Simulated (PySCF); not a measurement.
Gas-phase reaction: 2 MoF6 + 2 FO → 2 MoOF4 + 3 F2

Method: PySCF energies plus ideal-gas RRHO corrections (1 bar). † marks an energy on the PBE0/def2-TZVP geometry and frequencies; other levels use their own. MP2 freezes the core. Open shells (unrestricted): FO (multiplicity 2); the rest are closed-shell singlets. Spin-orbit splitting is ignored; it lowers the true energy and changes the entropy of FO. B3LYP is the form with VWN-RPA correlation. Mo: scalar-relativistic def2 core potential, no spin-orbit coupling. MP2 isn't extrapolated to the basis-set limit.

```tsv
level	ΔH°(298 K), kJ
B3LYP/def2-TZVP†	364
MP2/def2-SVP†	[?]
MP2/def2-TZVPP†	[?]
PBE/def2-TZVP†	361
PBE0/def2-SVP†	403
PBE0/def2-TZVP	[?]
ωB97M-V/def2-TZVP†	348
ωB97X-V/def2-TZVP†	[?]
```

Question: What belongs in the gaps?

Answer: 
- MP2/def2-SVP†, ΔH°(298 K), kJ: 180
- MP2/def2-TZVPP†, ΔH°(298 K), kJ: 184
- PBE0/def2-TZVP, ΔH°(298 K), kJ: 365
- ωB97X-V/def2-TZVP†, ΔH°(298 K), kJ: 360
